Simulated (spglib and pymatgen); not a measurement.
# Sc₃(Ni₁₀B₃)₂ structure problem

```cif
data_B24Ni80Sc12
_chemical_formula_sum 'Sc12 Ni80 B24'
_space_group_name_H-M_alt 'Fm-3m'
_space_group_IT_number 225
_space_group_name_Hall '-F 4 2 3'
_cell_length_a 10.62348
_cell_length_b 10.62348
_cell_length_c 10.62348
_cell_angle_alpha 90.000
_cell_angle_beta 90.000
_cell_angle_gamma 90.000
loop_
_atom_site_label
_atom_site_type_symbol
_atom_site_symmetry_multiplicity
_atom_site_Wyckoff_symbol
_atom_site_fract_x
_atom_site_fract_y
_atom_site_fract_z
_atom_site_occupancy
Sc1 Sc 4 a 0.00000 0.00000 0.00000 1
Sc2 Sc 8 c 0.25000 0.25000 0.25000 1
Ni1 Ni 32 f 0.38599 0.38599 0.38599 1
Ni2 Ni 48 h 0.00000 0.17148 0.17148 1
B1 B 24 e 0.00000 0.00000 0.26707 1
```

**Question.** List the strongest reflections for Cu Kα radiation (λ = 1.54184 Å).

**Answer.** Simulated powder pattern, Cu Kα, λ = 1.54184 Å (kinematic, ideal powder, no thermal factors, no anomalous dispersion; the 30 strongest lines at most, above 1 %, up to 2θ = 90°):

```json
[
 {"2θ (°)": "23.69", "I/Imax (%)": "3.2", "hkl": "(220)"},
 {"2θ (°)": "29.12", "I/Imax (%)": "4.1", "hkl": "(222)"},
 {"2θ (°)": "33.75", "I/Imax (%)": "7.0", "hkl": "(400)"},
 {"2θ (°)": "37.87", "I/Imax (%)": "24", "hkl": "(420)"},
 {"2θ (°)": "41.65", "I/Imax (%)": "20", "hkl": "(422)"},
 {"2θ (°)": "44.30", "I/Imax (%)": "100", "hkl": "(333)+(511)"},
 {"2θ (°)": "48.47", "I/Imax (%)": "17", "hkl": "(440)"},
 {"2θ (°)": "50.85", "I/Imax (%)": "31", "hkl": "(531)"},
 {"2θ (°)": "51.62", "I/Imax (%)": "12", "hkl": "(600)+(442)"},
 {"2θ (°)": "56.83", "I/Imax (%)": "1.2", "hkl": "(533)"},
 {"2θ (°)": "57.55", "I/Imax (%)": "6.7", "hkl": "(622)"},
 {"2θ (°)": "63.11", "I/Imax (%)": "3.1", "hkl": "(640)"},
 {"2θ (°)": "70.98", "I/Imax (%)": "2.6", "hkl": "(800)"},
 {"2θ (°)": "73.51", "I/Imax (%)": "6.7", "hkl": "(644)+(820)"},
 {"2θ (°)": "76.01", "I/Imax (%)": "20", "hkl": "(660)+(822)"},
 {"2θ (°)": "77.87", "I/Imax (%)": "11", "hkl": "(751)+(555)"},
 {"2θ (°)": "80.94", "I/Imax (%)": "6.1", "hkl": "(840)"},
 {"2θ (°)": "82.77", "I/Imax (%)": "7.4", "hkl": "(911)+(753)"},
 {"2θ (°)": "87.62", "I/Imax (%)": "2.8", "hkl": "(931)"}
]
```

The structure is the DFT-relaxed one (GGA, GGA+U or r2SCAN) of Materials Project entry mp-1194311. Worked out with spglib and pymatgen to 0.01 Å.
